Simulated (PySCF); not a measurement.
C3H6O2Si, SMILES [C@H]1(C)O[SiH2]C1=O. Geometry: B3LYP-D3(BJ)/def2-SVP. The structure was generated by enumeration; whether it is a known compound was not checked.

All values below come from B3LYP-D3(BJ)/def2-SVP in PySCF 2.14.0.

Harmonic wavenumbers (cm⁻¹): 91, 204, 218, 319, 373, 397, 539, 607, 651, 692, 771, 827, 881, 928, 984, 1022, 1098, 1124, 1258, 1335, 1383, 1453, 1466, 1885, 2221, 2229, 3014, 3036, 3125, 3134. Rotational constants (GHz): 3.867, 2.976, 1.861; symmetry number 1.

### Question
Work out the zero-point energy and the ideal-gas rigid-rotor harmonic-oscillator thermochemistry at 298.15 K and 1 atm.

### Answer
ZPE = ½ Σ hcν = ½ × 37263 cm⁻¹ = 53.27 kcal/mol. H − E(el) = 58.10 kcal/mol. Entropy in cal/(mol K): translation 39.78, rotation 27.11, vibration 13.87, total 80.76. G − E(el) = 34.02 kcal/mol. Cp = 26.35 cal/(mol K). Modes under 150 cm⁻¹ make the vibrational entropy uncertain.
